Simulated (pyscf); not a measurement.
Thermochemistry of product channels of C⁻≡NH⁺ (SMILES [C-]#[NH+]) + CH₃• (SMILES [CH3]) on the doublet surface, in eV, from CCSD(T)/def2-TZVPP + ΔMP2(QZVPP) energies (ideal gas, 1 atm, RRHO with modes under 100 cm⁻¹ raised to 100, one conformer, R ln 2 for rigid chiral ones). PySCF, gas phase, ωB97X-D3(BJ)/def2-SVP geometries. MP2 and CC: frozen core, UHF for open shells. ΔMP2 is the change of the MP2 total energy from the triple- to the quadruple-zeta basis.

```csv
products,ΔE,ΔH(298 K),ΔG(298 K),ΔG(900 K)
H₃C–CH=N• (SMILES CC=[N]),[?],-1.38,-0.98,-0.11
•HC=N–CH₃ (SMILES [CH]=NC),[?],-0.67,-0.26,+0.60
```

Q: Fill in the missing entries.

A: 
- H₃C–CH=N• (SMILES CC=[N]), ΔE: -1.56
- •HC=N–CH₃ (SMILES [CH]=NC), ΔE: -0.85

The channel to H₃C–CH=N• turns unfavourable between 298 and 1200 K (ΔG from -0.98 eV to +0.33 eV). The channel to •HC=N–CH₃ turns unfavourable between 298 and 1200 K (ΔG from -0.26 eV to +1.04 eV).

These are energies of the channels, which say nothing of barriers. C⁻≡NH⁺ lies 0.54 eV over its isomer HC≡N, and others may lie lower still (electronic energy, ωB97M-D3(BJ)). The CCSD(T) − MP2 part came from the unnamed code, without density fitting, on the same reference. A UHF reference is spin-contaminated (<S²> up to 0.92), which harms MP2 most.
